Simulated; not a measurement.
Consider the energy of the reaction as written. Reaction: Ti (hcp) + 2 Se (P3₁21) → cell A. A negative value means that the right-hand side lies lower.

Cell A: a layer of TiSe2 (CdI2 type, P-3m1), 3 atoms, hexagonal cell of 3.48 Å (10.5 Å²), symmetry P-3m1, 3.1 Å thick under 16 Å of vacuum, in-plane vectors held at the crystal's; planes from bottom to top: Se | Ti | Se; all atoms within 0.5 Å of the crystal's sites, so no reconstruction; partly filled levels (a metallic host or states in the gap) with PBE; spin state with PBE: run without spin, k-point mesh 10×10×1.
```yaml
crystal:
  lattice:
    - [3.48150, 0.00000, 0.00000]
    - [-1.74075, 3.01507, 0.00000]
    - [0.00000, 0.00000, 18.81359]
  atoms:
    - { symbol: Ti, position: [0.00000, 0.00000, 0.50000] }
    - { symbol: Se, position: [0.33333, 0.66667, 0.58318] }
    - { symbol: Se, position: [0.66667, 0.33333, 0.41682] }
```

Reference: Ti (hcp, P6₃/mmc), 2 atoms in the cell; spin state with PBE: run without spin, k-point mesh 24×24×14 on the run's own vectors. Conventional cell: a = b = 2.8870 Å, c = 4.5768 Å, α = β = 90.00°, γ = 120.00°.

Reference: Se (P3₁21), 3 atoms in the cell, k-point mesh 12×12×8 on the run's own vectors. Conventional cell: a = 4.0658 Å, b = 4.0658 Å, c = 5.1310 Å, α = 90.00°, β = 90.00°, γ = 120.00°.

Plane-wave PAW calculations with the program, its default PAW set, cutoff 420 eV, 500 eV for r2SCAN. The structures are at rest with PBE+D3(BJ), within the held lattices; other levels are single points on them. Neutral cells; Fermi-Dirac smearing of at most 0.10 eV in the solids, energies taken to zero width. The lattices are those relaxed with PBE+D3(BJ), so at other levels the solids can be strained, which adds to the spread. A dispersion term (D3(BJ), or D4 for r2SCAN) was computed beside these levels and is taken off wherever the name lacks it. No zero-point or thermal terms.

Question: What is the computed value (r2SCAN+D4)?

Answer: -3.79 eV, for Ti (hcp) + 2 Se (P3₁21) → cell A.

Question: List the value at the remaining levels and say how far they part.

Answer: 
```json
[
 {"Method": "PBE", "value (eV)": "-3.42", "less r2SCAN+D4": "0.37"},
 {"Method": "PBE+D3(BJ)", "value (eV)": "-3.00", "less r2SCAN+D4": "0.79"},
 {"Method": "r2SCAN", "value (eV)": "-3.91", "less r2SCAN+D4": "-0.12"}
]
```

The levels span 0.91 eV, from r2SCAN (-3.91) to PBE+D3(BJ) (-3.00).
